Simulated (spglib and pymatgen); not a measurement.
An unreduced description of a crystal follows.

```
CELL_PARAMETERS angstrom
      5.34057    -5.34057     0.00000
     -2.67028     2.67028    -8.51380
      0.00000     5.34057     0.00000
ATOMIC_POSITIONS crystal
  Br 0.23165 0.52149 0.06757
  Br 0.57399 0.20617 0.56757
  Br 0.91633 0.89085 0.06757
  Br 0.07399 0.20617 0.56757
  Mn 0.07399 0.20617 0.06757
  Rb 0.71403 0.48625 0.06757
  Rb 0.43395 0.92609 0.06757
```

### Question
Determine the space group and list the independent atoms.

### Answer
Tetragonal, point group 4/mmm, Pearson symbol tI14; the primitive cell holds 7 atoms. Sites, in one of the equivalent choices of origin:

Space group I4/mmm (No. 139); a = 5.3406 Å, b = 5.3406 Å, c = 17.0276 Å, α = 90.00°, β = 90.00°, γ = 90.00°

```tsv
atom	site	symmetry	x	y	z
Rb	4e	4mm	0.0000	0.0000	0.3600
Mn	2a	4/mmm	0.0000	0.0000	0.0000
Br	4e	4mm	0.0000	0.0000	0.1577
Br	4c	mmm.	0.0000	0.5000	0.0000
```

Coordinates from mp-27263 of the Materials Project (computed, not measured). (spglib and pymatgen; tolerance 0.01 Å.)
